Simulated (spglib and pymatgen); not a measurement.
An unreduced description of a crystal follows.

```
Li2FeF6
1.0
    4.25776    -1.21715    -1.39046
    1.37162     4.42194     0.32926
   -0.60285     4.32457     9.86214
F Fe Li
12 2 4
Direct
  0.22826   0.82569   0.09516
  0.90090   0.56483   0.24846
  0.64004   0.23747   0.09516
  0.96740   0.87143   0.44186
  0.90090   0.19173   0.74846
  0.22826   0.23747   0.59516
  0.27400   0.56483   0.74846
  0.59430   0.87143   0.94186
  0.96740   0.49833   0.94186
  0.64004   0.82569   0.59516
  0.59430   0.49833   0.44186
  0.27400   0.19173   0.24846
  0.93415   0.53158   0.09516
  0.93415   0.53158   0.59516
  0.58869   0.87704   0.24970
  0.58869   0.87704   0.74970
  0.27961   0.18612   0.94062
  0.27961   0.18612   0.44062
```

Task: Determine the space group and list the independent atoms.

Result: Tetragonal, point group 4/mmm, Pearson symbol tP18; the primitive cell holds 18 atoms. Sites, in one of the equivalent choices of origin:

Space group P4₂/mnm (No. 136); a = 4.641 Å, b = 4.641 Å, c = 8.558 Å, α = 90.00°, β = 90.00°, γ = 90.00°

```csv
atom,site,symmetry,x,y,z
Li,4e,2.mm,0.0000,0.0000,0.3455
Fe,2a,m.mm,0.0000,0.0000,0.0000
F,8j,..m,0.3135,0.3135,0.3467
F,4f,m.2m,0.2941,0.2941,0.0000
```

Structure: Materials Project mp-755193, relaxed with DFT. By spglib and pymatgen, symprec 0.01 Å.
